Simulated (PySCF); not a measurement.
Gas-phase reaction: 3 SiHCl3 + HOCl + SiCl2 ⇌ H3SiOH + 3 SiCl4

Energies from PySCF, thermal terms from the rigid-rotor harmonic-oscillator model, ideal gas at 1 bar. † marks an energy on the PBE0/def2-TZVP geometry and frequencies; other levels use their own. All species are closed-shell singlets. H3SiOH: computed as isolated molecules; such fragments, hydroxides, amides, oligomers or adducts are transient or little studied in the gas. The harmonic model lacks anharmonicity and excited electronic states, which grow with temperature; levels with a mode under 35 cm⁻¹ are left out. Internal rotation in H3SiOH is treated as a harmonic vibration of one conformer, which makes the entropy rough.

```csv
level,"ΔE electronic, kJ","ΔH°(298 K), kJ","ΔS°(298 K), J/K","ΔG°(2500 K), kJ"
BLYP/def2-TZVP†,-466,-461,-208,9
HF/def2-TZVP†,-553,-548,-208,-79
M06-2X/def2-TZVP†,-546,-541,-208,-72
PBE/def2-SVP,-510,-504,-208,-34
PBE0/def2-QZVP†,-534,-530,-208,-60
PBE0/def2-SVP†,-543,-538,-208,-68
```
ΔH° is lowest at HF/def2-TZVP† and highest at BLYP/def2-TZVP†. No reference value is set beside these.
